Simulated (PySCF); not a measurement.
Gas-phase reaction: Au₂ + 2 F = 2 AuF

Computed with PySCF and rigid-rotor harmonic-oscillator thermochemistry at 1 bar. † marks an energy on the PBE0/def2-TZVP geometry and frequencies; other levels use their own. MP2 and CCSD(T) freeze the core. Open shells (unrestricted): F (multiplicity 2); the rest are closed-shell singlets. Spin-orbit splitting is ignored; it lowers the true energy and changes the entropy of F. B3LYP is the form with VWN-RPA correlation. Au: scalar-relativistic def2 core potential, no spin-orbit coupling. MP2 isn't extrapolated to the basis-set limit. CCSD(T) isn't extrapolated to the basis-set limit. Warning, large T1 diagnostic: AuF (CCSD(T)/def2-TZVPP†).

```json
[
 {"level": "B3LYP/def2-TZVP†", "ΔH°(298 K), kJ": "-348"},
 {"level": "CCSD(T)/def2-TZVPP†", "ΔH°(298 K), kJ": "-333"},
 {"level": "MP2/def2-SVP†", "ΔH°(298 K), kJ": "…"},
 {"level": "PBE/def2-SVP", "ΔH°(298 K), kJ": "-409"},
 {"level": "PBE0/def2-TZVP", "ΔH°(298 K), kJ": "…"},
 {"level": "ωB97X-V/def2-TZVP†", "ΔH°(298 K), kJ": "…"}
]
```

Problem. Complete the blanks.

Solution. 
- MP2/def2-SVP†, ΔH°(298 K), kJ: -264
- PBE0/def2-TZVP, ΔH°(298 K), kJ: -334
- ωB97X-V/def2-TZVP†, ΔH°(298 K), kJ: -385
